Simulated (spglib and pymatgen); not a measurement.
Na4AgCl5 in Immm

```cif
data_Ag2Cl10Na8
_chemical_formula_sum 'Na8 Ag2 Cl10'
_space_group_name_H-M_alt 'Immm'
_space_group_IT_number 71
_space_group_name_Hall '-I 2 2'
_cell_length_a 3.95191
_cell_length_b 5.56535
_cell_length_c 19.70342
_cell_angle_alpha 90.000
_cell_angle_beta 90.000
_cell_angle_gamma 90.000
loop_
_atom_site_label
_atom_site_type_symbol
_atom_site_symmetry_multiplicity
_atom_site_Wyckoff_symbol
_atom_site_fract_x
_atom_site_fract_y
_atom_site_fract_z
_atom_site_occupancy
Na1 Na 4 i 0.00000 0.00000 0.40054 1
Na2 Na 4 i 0.00000 0.00000 0.20014 1
Ag1 Ag 2 a 0.00000 0.00000 0.00000 1
Cl1 Cl 4 j 0.00000 0.50000 0.19961 1
Cl2 Cl 4 j 0.50000 0.00000 0.09984 1
Cl3 Cl 2 d 0.00000 0.50000 0.00000 1
```

Q: How many optical modes are there at Γ, of which symmetry, and which show in IR and Raman spectra?

A: Point group mmm, 10 atoms in the primitive cell, 30 modes. Γ = 4Ag + 4B2g + 4B3g + 6B1u + 6B2u + 6B3u. Acoustic: B1u + B2u + B3u. IR active: 5B1u + 5B2u + 5B3u. Raman active: 4Ag + 4B2g + 4B3g. Silent: none. (Labels as in phonopy's character tables, standard setting.)

Coordinates from mp-1221198 of the Materials Project (computed, not measured). Worked out with spglib and pymatgen to 0.01 Å.
